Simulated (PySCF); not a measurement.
Gas-phase reaction: 2 InH + 6 F → 2 InF₃ + H₂

Energies from PySCF, thermal terms from the rigid-rotor harmonic-oscillator model, ideal gas at 1 bar. † marks an energy on the PBE0/def2-TZVP geometry and frequencies; other levels use their own. MP2 and CCSD(T) freeze the core. Open shells (unrestricted): F (multiplicity 2); the rest are closed-shell singlets. Spin-orbit splitting is ignored; it lowers the true energy and changes the entropy of F. In: scalar-relativistic def2 core potential, no spin-orbit coupling. InH: computed as isolated molecules; such fragments, hydroxides, amides, oligomers or adducts are transient or little studied in the gas. MP2 isn't extrapolated to the basis-set limit. CCSD(T) isn't extrapolated to the basis-set limit.

```csv
level,"ΔH°(298 K), kJ"
CCSD(T)/def2-TZVPP†,[?]
MP2/def2-SVP†,-2365
MP2/def2-TZVPP†,-2445
PBE/def2-SVP,[?]
PBE/def2-TZVP†,-2414
PBE0/def2-QZVP†,[?]
PBE0/def2-TZVP,-2260
r2SCAN/def2-TZVP†,[?]
```

**Question.** Some entries are withheld; supply them.

**Answer.** 
- CCSD(T)/def2-TZVPP†, ΔH°(298 K), kJ: -2264
- PBE/def2-SVP, ΔH°(298 K), kJ: -2378
- PBE0/def2-QZVP†, ΔH°(298 K), kJ: -2282
- r2SCAN/def2-TZVP†, ΔH°(298 K), kJ: -2354
